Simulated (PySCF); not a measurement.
Ligand exchange on a metal centre used in film growth or etching (Nb Cl-OH). Isolated molecules, 0 K electronic values unless said otherwise. One relaxed conformer stands for each flexible species; it need not be the lowest.

Level of theory: TPSSh-D3(BJ)/def2-TZVP // BP86-D3(BJ)/def2-SVP run with PySCF. 

```csv
species,HOMO (eV),coordination number,mean distance from the central atom to its bonded neighbours (Å),LUMO (eV)
0 of 5 Cl replaced by OH ([Nb(Cl)5]),-8.51,5,(withheld),(withheld)
2 of 5 Cl replaced by OH ([Nb(Cl)3(OH)2]),-8.09,5,2.144,-3.20
3 of 5 Cl replaced by OH ([Nb(Cl)2(OH)3]),-7.75,(withheld),2.085,(withheld)
4 of 5 Cl replaced by OH ([Nb(Cl)(OH)4]),-7.65,5,2.012,-2.91
5 of 5 Cl replaced by OH ([Nb(OH)5]),-7.68,5,(withheld),-2.15
```

**Question.** Complete the blanks.

**Answer.** 
- 0 of 5 Cl replaced by OH ([Nb(Cl)5]), mean distance from the central atom to its bonded neighbours (Å): 2.310
- 0 of 5 Cl replaced by OH ([Nb(Cl)5]), LUMO (eV): -4.82
- 3 of 5 Cl replaced by OH ([Nb(Cl)2(OH)3]), coordination number: 5
- 3 of 5 Cl replaced by OH ([Nb(Cl)2(OH)3]), LUMO (eV): -2.89
- 5 of 5 Cl replaced by OH ([Nb(OH)5]), mean distance from the central atom to its bonded neighbours (Å): 1.929
